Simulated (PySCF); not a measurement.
CH₄GeO₂, SMILES O=[CH][GeH2][OH]. Geometry optimised at PBE-D3(BJ)/def2-SVP. This is a generated structure with no PubChem entry under its InChIKey; it may be hypothetical. One conformer was computed; it need not be the lowest.

Q: Give the equilibrium geometry at PBE-D3(BJ)/def2-SVP (PySCF confirms it by a frequency run) as a Z-matrix. (An estimate is asked for; the answer gives what the named calculation found.)

A: One answer among several that fit: 
```
Ge
O 1 1.8071
H 2 0.9748 1 111.09
H 1 1.5481 2 104.36 3 163.75
H 1 1.5574 4 111.51 2 120.83
C 1 2.0265 4 108.88 5 119.68
O 6 1.2131 1 120.31 4 -72.01
H 6 1.1383 7 121.42 1 -179.01
```
Charge 0, spin multiplicity 1.
